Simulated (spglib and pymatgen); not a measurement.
The cell below is in an arbitrary setting: basis, origin, orientation and order of atoms are not standard.

```cif
data_Cr2F12Li2Sr2
_chemical_formula_sum 'Cr2 F12 Li2 Sr2'
_space_group_name_H-M_alt 'P 1'
_space_group_IT_number 1
_cell_length_a 13.94397
_cell_length_b 5.28723
_cell_length_c 5.28723
_cell_angle_alpha 120.000
_cell_angle_beta 124.664
_cell_angle_gamma 90.000
loop_
_space_group_symop_operation_xyz
  'x, y, z'
loop_
_atom_site_label
_atom_site_type_symbol
_atom_site_fract_x
_atom_site_fract_y
_atom_site_fract_z
_atom_site_occupancy
Cr1 Cr 0.31919 0.05678 0.75558 1
Cr2 Cr 0.81919 0.89012 0.42224 1
F1 F 0.21456 0.97450 0.86159 1
F2 F 0.21456 0.63688 0.25339 1
F3 F 0.42382 0.18376 0.67191 1
F4 F 0.92382 0.31002 0.92443 1
F5 F 0.92382 0.97240 0.31623 1
F6 F 0.42382 0.45434 0.28011 1
F7 F 0.42382 0.84614 0.94249 1
F8 F 0.71456 0.10076 0.23533 1
F9 F 0.71456 0.49256 0.89771 1
F10 F 0.71456 0.76314 0.50591 1
F11 F 0.21456 0.24508 0.52397 1
F12 F 0.92382 0.70182 0.65385 1
Li1 Li 0.81919 0.55678 0.75558 1
Li2 Li 0.31919 0.39012 0.42224 1
Sr1 Sr 0.56919 0.97345 0.58891 1
Sr2 Sr 0.06919 0.47345 0.58891 1
```

Question: What is the symmetry of this crystal? Give space group, standard cell and sites.

Answer: Trigonal, point group -3m, Pearson symbol hP18; the primitive cell holds 18 atoms. Sites, in one of the equivalent choices of origin:

Space group P-31c (No. 163); a = b = 5.2872 Å, c = 10.5152 Å, α = β = 90.00°, γ = 120.00°

```
atom  site  symmetry       x       y       z
----  ----  --------  ------  ------  ------
Li      2d       3.2  0.6667  0.3333  0.2500
Sr      2b      -3..  0.0000  0.0000  0.0000
Cr      2c       3.2  0.3333  0.6667  0.2500
F      12i         1  0.0181  0.3737  0.3546
```

Coordinates from mp-1208634 of the Materials Project (computed, not measured). Worked out with spglib and pymatgen to 0.01 Å.
